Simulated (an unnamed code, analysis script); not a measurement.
# FeNi (Tetrataenite): energy against the total moment, part 2 of 2

Wanted: E(M), the field that holds each moment, and the spin susceptibility of FeNi (Tetrataenite).

unnamed code; PBE, PAW set soft_1.

So far. Step 4 (The non-magnetic reference): The free collinear run lies 657 meV below it. Step 6 (Total moment fixed at 0.474 μB): The energy is -54.6 meV from the state without spin, and the largest site carries 0.864 μB, while atom no. 2 (Ni) stands against the total with -0.38 μB.

### 7. Total moment fixed at 0.949 μB

Level of this step: unnamed-code DFT, collinear, total moment fixed by two Fermi levels; PBE, PAW set soft_1; PAW set soft_1 (unnamed code).

Input file input.yaml:

```yaml
crystal:
  lattice:
    - [2.533, 0.0, 0.0]
    - [0.0, 2.533, 0.0]
    - [0.0, 0.0, 3.582]
  atoms:
    - { symbol: Fe, position: [0.0, 0.0, 0.0], spin: 0.6993 }
    - { symbol: Ni, position: [0.5, 0.5, 0.5], spin: 0.2497 }
magnetization:
  spin_polarized: true
  initial_magnetization: 0.949
  spin_locking: { lock_magnetization: hard }
kpoints:
  mp_grid: { grid: [15, 15, 11] }
hamiltonian:
  xc: pbe
  pseudopotentials: { kind: paw, paw: { folder: soft_1 } }
scf:
  occupations: { method: fermi_dirac, width: 0.05 }
  max_iter: 120
  convergence: { dr2_threshold: 1.0e-08 }
  lower_state_search: "off"
basis:
  ecutwfc: 420.0
```

On the command line:

```bash
$ dft run input.yaml --threads 1 --pin off --max-ram 2560MiB --backend cpu --events-out ev --progress --plain --runs-dir out
```

Numbers of over 12 decimals in the logs are rounded to 6 here.

What it wrote:

```text
[...]
Crystal: 2 atoms, lattice volume = 22.982 Å³
Basis set: ecut = 420 eV, 451 PW (Γ)
Bands: 22, of which v1, the nominal top of the filled ones, is band 17 counted from 1 (16 counted from 0)
Symmetry: 16 space group operations
[...]
k-points: 216 of 2475
[...]
Starting moments: Σ|m| = 0.949 μB on 2 of 2 sites
[...]
Magnetization: 0.9490 μB (17.4745 up, 16.5255 down)
Absolute magnetization: 1.5667 μB (∫|ρ↑−ρ↓|, with the PAW one-centre terms)
[...]
Per-site moments (μB) at R_I (Å): [(1.243496, 1.044833), (-0.267386, 1.044833)]
Free energy (F): -10319.828049 eV
[...]
Internal energy: -10319.788446 eV  (E = F + TS)
E sigma→0 (E₀):  -10319.808247 eV
Entropy (-TS):   -0.039602 eV (-19.801 meV/atom)
Fermi energy:    17.521808 (↑ 17.336592, ↓ 17.707025) eV
[...]
[key lines of the parts left out:]
SCF converged after 23 iterations
```

It took 47 s on 1 thread of Intel Xeon at 2.50GHz (Skylake/Cascade Lake), shared host; peak memory 0.43 GiB.

The energy is -134 meV from the state without spin, and the largest site carries 1.24 μB, while atom no. 2 (Ni) stands against the total with -0.27 μB.

### 8. Total moment fixed at 2.372 μB

input.yaml, the sections that differ from step 7:

```yaml
crystal:
  lattice:
    - [2.533, 0.0, 0.0]
    - [0.0, 2.533, 0.0]
    - [0.0, 0.0, 3.582]
  atoms:
    - { symbol: Fe, position: [0.0, 0.0, 0.0], spin: 1.7478 }
    - { symbol: Ni, position: [0.5, 0.5, 0.5], spin: 0.6242 }
magnetization:
  spin_polarized: true
  initial_magnetization: 2.372
  spin_locking: { lock_magnetization: hard }
# kpoints, hamiltonian, scf, basis: as in step 7
```

What it wrote:

```text
[...]
Crystal: 2 atoms, lattice volume = 22.982 Å³
Basis set: ecut = 420 eV, 451 PW (Γ)
Bands: 23, of which v1, the nominal top of the filled ones, is band 17 counted from 1 (16 counted from 0)
Symmetry: 16 space group operations
[...]
k-points: 216 of 2475
[...]
Starting moments: Σ|m| = 2.372 μB on 2 of 2 sites
[...]
Magnetization: 2.3720 μB (18.1860 up, 15.8140 down)
Absolute magnetization: 2.6677 μB (∫|ρ↑−ρ↓|, with the PAW one-centre terms)
[...]
Per-site moments (μB) at R_I (Å): [(2.116832, 1.044833), (0.344811, 1.044833)]
Free energy (F): -10320.165069 eV
[...]
Internal energy: -10320.135127 eV  (E = F + TS)
E sigma→0 (E₀):  -10320.150098 eV
Entropy (-TS):   -0.029942 eV (-14.971 meV/atom)
Fermi energy:    17.545498 (↑ 17.264906, ↓ 17.826090) eV
[...]
[key lines of the parts left out:]
SCF converged after 17 iterations
```

Elapsed: 42 s, on 1 thread; peak memory 0.43 GiB.

The energy is -471 meV from the state without spin, and the largest site carries 2.12 μB.

### 9. Total moment fixed at 4.27 μB

input.yaml, the sections that differ from step 8:

```yaml
crystal:
  lattice:
    - [2.533, 0.0, 0.0]
    - [0.0, 2.533, 0.0]
    - [0.0, 0.0, 3.582]
  atoms:
    - { symbol: Fe, position: [0.0, 0.0, 0.0], spin: 3.1463 }
    - { symbol: Ni, position: [0.5, 0.5, 0.5], spin: 1.1237 }
magnetization:
  spin_polarized: true
  initial_magnetization: 4.27
  spin_locking: { lock_magnetization: hard }
# kpoints, hamiltonian, scf, basis: as in step 8
```

What it wrote:

```text
[...]
Crystal: 2 atoms, lattice volume = 22.982 Å³
Basis set: ecut = 420 eV, 451 PW (Γ)
Bands: 24, of which v1, the nominal top of the filled ones, is band 17 counted from 1 (16 counted from 0)
Symmetry: 16 space group operations
[...]
k-points: 216 of 2475
[...]
Starting moments: Σ|m| = 4.27 μB on 2 of 2 sites
[...]
Magnetization: 4.2700 μB (19.1350 up, 14.8650 down)
Absolute magnetization: 4.3321 μB (∫|ρ↑−ρ↓|, with the PAW one-centre terms)
[...]
Per-site moments (μB) at R_I (Å): [(3.127825, 1.044833), (1.092190, 1.044833)]
Free energy (F): -10319.934743 eV
[...]
Internal energy: -10319.918965 eV  (E = F + TS)
E sigma→0 (E₀):  -10319.926854 eV
Entropy (-TS):   -0.015778 eV (-7.889 meV/atom)
Fermi energy:    18.196238 (↑ 19.042125, ↓ 17.350351) eV
[...]
[key lines of the parts left out:]
SCF converged after 14 iterations
```

Wall time 32 s (1 thread); peak memory 0.44 GiB.

The energy is -240 meV from the state without spin, and the largest site carries 3.13 μB.

The other 5 runs of this kind were made alike; their results stand in the table below.

### 10. No field, tight threshold

A field gives a second route to the same curve. A thousand tesla shift each spin by 58 meV, and the threshold is tightened so that small induced moments are resolved.

input.yaml, the sections that differ from step 9:

```yaml
crystal:
  lattice:
    - [2.533, 0.0, 0.0]
    - [0.0, 2.533, 0.0]
    - [0.0, 0.0, 3.582]
  atoms:
    - { symbol: Fe, position: [0.0, 0.0, 0.0], spin: 2.69 }
    - { symbol: Ni, position: [0.5, 0.5, 0.5], spin: 0.69 }
magnetization:
  spin_polarized: true
scf:
  occupations: { method: fermi_dirac, width: 0.05 }
  max_iter: 120
  convergence: { dr2_threshold: 1.0e-10 }
  lower_state_search: "off"
# kpoints, hamiltonian, basis: as in step 9
```

What it wrote:

```text
[...]
Crystal: 2 atoms, lattice volume = 22.982 Å³
Basis set: ecut = 420 eV, 451 PW (Γ)
Bands: 23, of which v1, the nominal top of the filled ones, is band 17 counted from 1 (16 counted from 0)
Symmetry: 16 space group operations
[...]
k-points: 216 of 2475
[...]
Starting moments: Σ|m| = 3.38 μB on 2 of 2 sites
[...]
SCF converged after 20 iterations
Magnetization: 3.2849 μB (18.6425 up, 15.3575 down)
Absolute magnetization: 3.5887 μB (∫|ρ↑−ρ↓|, with the PAW one-centre terms)
[...]
Per-site moments (μB) at R_I (Å): [(2.689614, 1.044833), (0.686699, 1.044833)]
Free energy (F): -10320.351257 eV
[...]
Internal energy: -10320.342301 eV  (E = F + TS)
E sigma→0 (E₀):  -10320.346779 eV
Entropy (-TS):   -0.008956 eV (-4.478 meV/atom)
Fermi energy:    17.646699 eV
[...]
```

The job ended after 50 s (1 thread; peak memory 0.43 GiB).

The net moment is 3.29 μB a cell.

### 11. Field of 1500 T

input.yaml: that of step 10 with these lines changed.

```diff
@@ -10,2 +10,3 @@
   spin_polarized: true
+  magnetic_field: 1500.0
 kpoints:
```

What it wrote:

```text
[...]
Crystal: 2 atoms, lattice volume = 22.982 Å³
Basis set: ecut = 420 eV, 451 PW (Γ)
Bands: 23, of which v1, the nominal top of the filled ones, is band 17 counted from 1 (16 counted from 0)
Symmetry: 16 space group operations
[...]
k-points: 216 of 2475
[...]
Starting moments: Σ|m| = 3.38 μB on 2 of 2 sites
[...]
SCF converged after 20 iterations
Magnetization: 3.3798 μB (18.6899 up, 15.3101 down)
Absolute magnetization: 3.6613 μB (∫|ρ↑−ρ↓|, with the PAW one-centre terms)
[...]
Per-site moments (μB) at R_I (Å): [(2.733096, 1.044833), (0.728034, 1.044833)]
Free energy (F): -10320.640257 eV
[...]
Internal energy: -10320.629461 eV  (E = F + TS)
E sigma→0 (E₀):  -10320.634859 eV
Entropy (-TS):   -0.010796 eV (-5.398 meV/atom)
Fermi energy:    17.689703 eV
[...]
```

The job ended after 50 s (1 thread; peak memory 0.43 GiB).

The net moment is 3.38 μB a cell.

2 more runs differ from these in the same keys alone and are tabled below.

### 12. Side runs that gave no result

| changed | outcome |
| --- | --- |
| magnetization; hamiltonian.pseudopotentials | refused or stopped by the program |

### 13. E(M) and M(B)

Table of energy less the state without spin by total moment:

```csv
total moment (μB/cell),energy less the state without spin (meV/cell)
0.00,0
0.47,-54.6
0.95,-134
1.42,-230
1.90,-343
2.37,-471
2.85,-596
3.32,-656
3.80,-549
4.27,-240
```

The field that holds a moment is half the difference of the two Fermi levels over μB.

Field that holds the moment against total moment:

```csv
total moment (μB/cell),field that holds the moment (T)
0.47,-2530
0.95,-3200
1.42,-3791
1.90,-4425
2.37,-4848
2.85,-3758
3.32,661
3.80,7250
4.27,14614
```

Site moments:

```csv
total (μB),Fe no. 1 (μB),Ni no. 2 (μB)
0.474,0.8636,-0.3792
0.949,1.244,-0.2674
1.423,1.563,-0.0942
1.898,1.846,0.1198
2.372,2.117,0.3448
2.847,2.405,0.5464
3.321,2.706,0.7024
3.796,2.917,0.9119
4.27,3.128,1.092
```

Table of total moment by field:

```csv
field (T),total moment (μB/cell)
0,3.28
300,3.30
600,3.32
1500,3.38
```

The curve is far from quadratic already at the first moment, so no Stoner or Landau analysis is made.

### 14. Outcome

```
state of the free run                              : ferromagnetic
net moment of the free run                         : 3.29 μB
energy of the free run from the state without spin : -657 meV a cell
lowest of the fixed moments tried                  : M = 3.321 μB, -656 meV
dM/dB between 0 and 300 T                          : 0.0510 μB a cell per 1000 T
```

What this shows: At this level the system is magnetic: the free run keeps 2.69 μB on the largest site. No other order was typed. Among the fixed moments, E(M) falls 656 meV below the state without spin and is lowest near 3.321 μB on this grid. The field acts on spins alone. The 13 fixed-moment and field runs took 9.6 min of wall time, added up. Energies are free energies at a smearing of 0.05 eV, and with partly filled levels differences shift, at times strongly, as the smearing goes to zero. In doubt: the program's search for lower states was switched off, so a lower magnetic state than those reached may exist.

[Logs and program files are shortened in this print: banners, set-up blocks, solver, clock and traceback lines can be left out without a mark of their own.]

[Logs are printed without paths, hosts, clocks, repeated set-up lines and the standing remarks that a program may print on its own settings, such as how far it seeks lower states.]

[Hosts, paths, dates, database ids (printed as entryN), source tags and the programs' standing remarks are cut or masked in the printed files.]
